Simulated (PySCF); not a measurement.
Gas-phase reaction: CH3 + C2H3 (vinyl) = C3H6 (cyclic)

Computed with PySCF (xtb for GFN2) and rigid-rotor harmonic-oscillator thermochemistry at 1 bar. 'Table' is the NASA 1993 thermochemical table (part measured, part estimated). † marks an energy on the PBE0/def2-TZVP geometry and frequencies; other levels use their own. Open shells (unrestricted): CH3 (multiplicity 2), C2H3 (vinyl) (multiplicity 2); the rest are closed-shell singlets. GFN2 has no spin-polarisation term. The table's entry may be an old estimate for C2H3 (vinyl) (not checked at source).

| level | ΔH°(298 K), kJ |
|---|---|
| table | -393.3 |
| BLYP/def2-TZVP† | ? |
| GFN2-xTB | -553.0 |
| PBE0/def2-QZVP† | -393.9 |
| PBE0/def2-SVP† | ? |
| LDA/def2-TZVP† | ? |
| ωB97M-V/def2-TZVP† | -399.7 |

Problem. Fill in the missing entries.

Solution. 
- BLYP/def2-TZVP†, ΔH°(298 K), kJ: -340.9
- PBE0/def2-SVP†, ΔH°(298 K), kJ: -413.1
- LDA/def2-TZVP†, ΔH°(298 K), kJ: -482.5
